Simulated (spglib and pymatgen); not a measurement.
Space group P2₁/c (No. 14); a = 5.5108 Å, b = 11.6776 Å, c = 8.6242 Å, α = γ = 90.00°, β = 90.69°

```tsv
atom	site	symmetry	x	y	z
Sr	4e	1	0.2259	0.5600	0.1544
Sr	4e	1	0.2338	0.2077	0.0547
Rh	4e	1	0.3120	0.8673	0.1790
F	4e	1	0.1045	0.3947	0.0118
F	4e	1	0.1325	0.0150	0.1752
F	4e	1	0.3847	0.4462	0.3739
F	4e	1	0.5807	0.3987	0.1036
F	4e	1	0.7622	0.1648	0.0428
F	4e	1	0.4851	0.2242	0.3134
F	4e	1	0.0123	0.7726	0.2125
```

### Question
Decompose the zone-centre vibrations into irreducible representations and say which are IR or Raman active.

### Answer
Point group 2/m, 40 atoms in the primitive cell, 120 modes. Γ = 30Ag + 30Bg + 30Au + 30Bu. Acoustic: Au + 2Bu. IR active: 29Au + 28Bu. Raman active: 30Ag + 30Bg. Silent: none. (Labels as in phonopy's character tables, standard setting.)

Coordinates from mp-541114 of the Materials Project (computed, not measured). (spglib and pymatgen; tolerance 0.01 Å.)
